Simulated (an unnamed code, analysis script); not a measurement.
## CoSi: E(M) from dE/dM

Runs at fixed total moment give both an energy and the field that holds the moment. Check by hand that one is the integral of the other for CoSi, and predict a withheld energy.

Main program and level: unnamed code; PBE, PAW set soft_1.

The database entry behind the starting cell differs from later determinations by our own check (0.1 to 0.3 % short, probably kX units), so it need not match the best structure at ambient conditions.

## 1. Starting point

The structure is cubic, space group P2_13 (No. 198). The conventional cell has a = 4.438 Å, b = 4.438 Å, c = 4.438 Å, α = 90.00°, β = 90.00°, γ = 90.00°. Nearest to Co lie 7 Si at 2.28 to 2.47 Å. Nearest to Si lie 7 Co at 2.28 to 2.47 Å. Farther neighbours are not listed.

The cell of this run holds 8 atoms, 4 of them with a starting moment; values «a cell» refer to the cell of the run in question.

## 2. One of the runs

input.yaml reads:

```yaml
crystal:
  lattice:
    - [4.438, 0.0, 0.0]
    - [0.0, 4.438, 0.0]
    - [0.0, 0.0, 4.438]
  atoms:
    - { symbol: Co, position: [0.14, 0.14, 0.14], spin: 0.1666 }
    - { symbol: Co, position: [0.36, 0.86, 0.64], spin: 0.1668 }
    - { symbol: Co, position: [0.64, 0.36, 0.86], spin: 0.1668 }
    - { symbol: Co, position: [0.86, 0.64, 0.36], spin: 0.1668 }
    - { symbol: Si, position: [0.843, 0.843, 0.843] }
    - { symbol: Si, position: [0.657, 0.157, 0.343] }
    - { symbol: Si, position: [0.343, 0.657, 0.157] }
    - { symbol: Si, position: [0.157, 0.343, 0.657] }
magnetization:
  spin_polarized: true
  initial_magnetization: 0.667
  spin_locking: { lock_magnetization: hard }
kpoints:
  mp_grid: { grid: [9, 9, 9] }
hamiltonian:
  xc: pbe
  pseudopotentials: { kind: paw, paw: { folder: soft_1 } }
scf:
  occupations: { method: fermi_dirac, width: 0.05 }
  max_iter: 120
  convergence: { dr2_threshold: 1.0e-08 }
  lower_state_search: "off"
basis:
  ecutwfc: 420.0
```

Started as:

```sh
> dft run input.yaml --threads 1 --pin off --max-ram 2560MiB --backend cpu --events-out ev --progress --plain --runs-dir out
```

Numbers of over 12 decimals in the logs are rounded to 6 here.

Log:

```text
Engine: dft, x86_64-unknown-linux-gnu
Pseudopotentials: kind: paw
Pseudopotential: Co, paw, valence charge 17, recommended cutoff 420 eV (normal), soft_1/Co.paw
Pseudopotential: Si, paw, valence charge 4, recommended cutoff 420 eV (normal), soft_1/Si.paw
Functional definition: PBE
  parameter kappa = 0.804
  parameter beta = 0.066725
  exchange = pbe_x(kappa = kappa, mu = beta*pi^2/3)
[...]
E_nonlocal   = 1839.939502
  E_hartree    = 6155.138288
  E_xc         = -606.797469
  E_vxc        = -682.473430  (∫ρ·V_xc dr)
  E_paw        = -8352.051840  (= ΣΔE_a)
  E_vpaw       = -2262.796269  (= ΣTr[D̂ρ^β])
  E_aug_tail   = 0.000069  (compensation charges beyond the density's cutoff)
  E_ewald      = -9929.152802
  E_smearing   = -0.037522  (= −TS)
  E_closure    = -0.000000  (closes the sum)
  Σ components = -23052.605450   (vs F -23052.605450, Δ=0.00e0)
[key lines of the parts left out:]
SCF converged after 12 iterations
Magnetization: 0.6670 μB (42.3335 up, 41.6665 down)
Free energy (F): -23052.605450 eV
Fermi energy:    16.759446 (↑ 16.962580, ↓ 16.556312) eV
```

Run time: 3.7 min. Hardware: 1 thread of Intel Xeon at 2.50GHz (Skylake/Cascade Lake), shared host; peak memory 0.88 GiB.

## 3. The table

The runs differ in the fixed total moment M alone. Energies count from a run without spin. The field is B = (E_F↑ − E_F↓)/2μB.

| M (μB a cell) | E (meV a cell) | B (T) |
| --- | --- | --- |
| 0.667 | 86.61 | 3509 |
| 1.333 | 240.16 | 4277 |
| 2 | 413.91 | 4814 |
| 2.667 | 624.96 | 6196 |
| 3.333 | 915.17 | 8757 |
| 4 | 1291.32 | 11703 |
| 4.667 | 1833.32 | 15329 |
| 5.333 | ? | 17097 |
| 6 | 3144.43 | 18435 |

Wanted: E at M = 5.333 μB.

## 4. The relation

Moving δN electrons from the down to the up channel costs (E_F↑ − E_F↓) δN and raises M by 2 μB δN, so dE/dM = (E_F↑ − E_F↓)/2μB = B, and one tesla is 0.05788 meV per μB. Between neighbours the trapezoid rule gives ΔE ≈ ½ (B₁ + B₂) ΔM × 0.05788:

| from M | to M | ΔE by the rule (meV) | ΔE of the runs (meV) |
| --- | --- | --- | --- |
| 0.667 | 1.333 | 150.09 | 153.55 |
| 1.333 | 2 | 175.50 | 173.75 |
| 2 | 2.667 | 212.54 | 211.05 |
| 2.667 | 3.333 | 288.22 | 290.21 |
| 3.333 | 4 | 394.96 | 376.15 |
| 4 | 4.667 | 521.83 | 542.00 |
| 4.667 | 5.333 | 625.03 | ? |
| 5.333 | 6 | 685.93 | ? |

So E(5.333) ≈ 1833.32 + ½ × (15329 + 17097) × 0.666 × 0.05788 = 2458 meV.

## 5. Summary of results

```json
{"predicted energy": "2458 meV", "computed energy": "2457 meV"}
```

The rule predicts 2458 meV, and the run gave 2457 meV; the trapezoid rule takes B as linear between the points. The field is positive throughout, so E rises with M over the whole range and no moment in it is held without a field. Only parallel starts were used; spin–orbit coupling and spin fluctuations are left out. Energies are free energies at a smearing of 0.05 eV, and with partly filled levels differences shift, at times strongly, as the smearing goes to zero. In doubt: the program's search for lower states was switched off, so a lower magnetic state than those reached may exist.

[Logs and program files are shortened in this print: banners, set-up blocks, solver, clock and traceback lines can be left out without a mark of their own.]

[Logs are printed without paths, hosts, clocks, repeated set-up lines and the standing remarks that a program may print on its own settings, such as how far it seeks lower states.]

[Hosts, paths, dates, database ids (printed as entryN), source tags and the programs' standing remarks are cut or masked in the printed files.]
